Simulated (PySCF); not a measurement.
Gas-phase reaction: WO3 + 3 F2 = WOF4 + 2 FO

Method: PySCF energies (xtb for GFN2) plus ideal-gas RRHO corrections (1 bar). † marks an energy on the PBE0/def2-TZVP geometry and frequencies; other levels use their own. MP2 and CCSD(T) freeze the core. Open shells (unrestricted): FO (multiplicity 2, electronic degeneracy 4); the rest are closed-shell singlets. GFN2 has no spin-polarisation term. Spin-orbit splitting is ignored; it lowers the true energy and changes the entropy of FO. W: scalar-relativistic def2 core potential, no spin-orbit coupling. MP2 isn't extrapolated to the basis-set limit; its ΔH°(298 K) is -812.9 kJ in def2-SVP and -802.8 kJ in def2-TZVPP. CCSD(T) isn't extrapolated to the basis-set limit; its ΔH°(298 K) is -872.0 kJ in def2-SVP and -872.1 kJ in def2-TZVPP. The harmonic model lacks anharmonicity and excited electronic states, which grow with temperature; levels with a mode under 35 cm⁻¹ are left out. Soft modes under 120 cm⁻¹ make the harmonic entropy rough for WOF4. Warning, large T1 diagnostic: WO3, WOF4 (CCSD(T)/def2-TZVPP†).

ΔH° and ΔS° at 298 K: BLYP/def2-TZVP† -846 kJ, -120 J/K; CCSD(T)/def2-TZVPP† -872 kJ, -120 J/K; GFN2-xTB -912 kJ, -127 J/K; MP2/def2-TZVPP† -803 kJ, -120 J/K; PBE0/def2-QZVP† -931 kJ, -120 J/K; PBE0/def2-SVP† -940 kJ, -120 J/K.

With the heat capacities included, give log10 K (1 bar) at 500, 800, 1000, 1200, 1800 K from BLYP/def2-TZVP†, CCSD(T)/def2-TZVPP†, GFN2-xTB, MP2/def2-TZVPP†, PBE0/def2-QZVP†, PBE0/def2-SVP†.


| T (K) | BLYP/def2-TZVP† | CCSD(T)/def2-TZVPP† | GFN2-xTB | MP2/def2-TZVPP† | PBE0/def2-QZVP† | PBE0/def2-SVP† |
|---|---|---|---|---|---|---|
| 500 | 82.2 | 84.9 | 88.7 | 77.7 | 91.1 | 92.0 |
| 800 | 49.2 | 50.9 | 53.0 | 46.4 | 54.8 | 55.3 |
| 1000 | 38.3 | 39.6 | 41.2 | 36.0 | 42.7 | 43.2 |
| 1200 | 31.0 | 32.1 | 33.3 | 29.1 | 34.7 | 35.1 |
| 1800 | 18.9 | 19.7 | 20.3 | 17.7 | 21.4 | 21.6 |
